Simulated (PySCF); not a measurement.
Gas-phase reaction: Na2 + I2 ⇌ Na2I2

Energies from PySCF (xtb for GFN2), thermal terms from the rigid-rotor harmonic-oscillator model, ideal gas at 1 bar. † marks an energy on the PBE0/def2-TZVP geometry and frequencies; other levels use their own. MP2 and CCSD(T) freeze the core. All species are closed-shell singlets. For Na the outer core is correlated in a valence basis, which is rough. I: scalar-relativistic def2 core potential, no spin-orbit coupling. MP2 isn't extrapolated to the basis-set limit; its ΔH°(298 K) is -597.5 kJ in def2-SVP and -578.6 kJ in def2-TZVPP. CCSD(T) isn't extrapolated to the basis-set limit; its ΔH°(298 K) is -567.0 kJ in def2-SVP and -552.7 kJ in def2-TZVPP. The harmonic model lacks anharmonicity and excited electronic states, which grow with temperature; levels with a mode under 35 cm⁻¹ are left out. Soft modes under 120 cm⁻¹ make the harmonic entropy rough for Na2I2.

ΔH° and ΔS° at 298 K: CCSD(T)/def2-TZVPP† -553 kJ, -118 J/K; GFN2-xTB -457 kJ, -99 J/K; HF/def2-TZVP† -570 kJ, -118 J/K; M06-2X/def2-TZVP† -570 kJ, -118 J/K; MP2/def2-SVP† -598 kJ, -118 J/K; PBE/def2-SVP -512 kJ, -118 J/K.

**Question.** With the heat capacities included, give log10 K (1 bar) at 600, 1000, 1800, 2000, 2500 K from CCSD(T)/def2-TZVPP†, GFN2-xTB, HF/def2-TZVP†, M06-2X/def2-TZVP†, MP2/def2-SVP†, PBE/def2-SVP.

**Answer.** 
```csv
T (K),CCSD(T)/def2-TZVPP†,GFN2-xTB,HF/def2-TZVP†,M06-2X/def2-TZVP†,MP2/def2-SVP†,PBE/def2-SVP
600,42.1,34.7,43.6,43.6,46.0,38.5
1000,22.9,18.9,23.8,23.8,25.3,20.8
1800,10.3,8.5,10.8,10.8,11.6,9.1
2000,8.7,7.2,9.2,9.2,9.9,7.7
2500,5.9,4.9,6.3,6.3,6.9,5.1
```
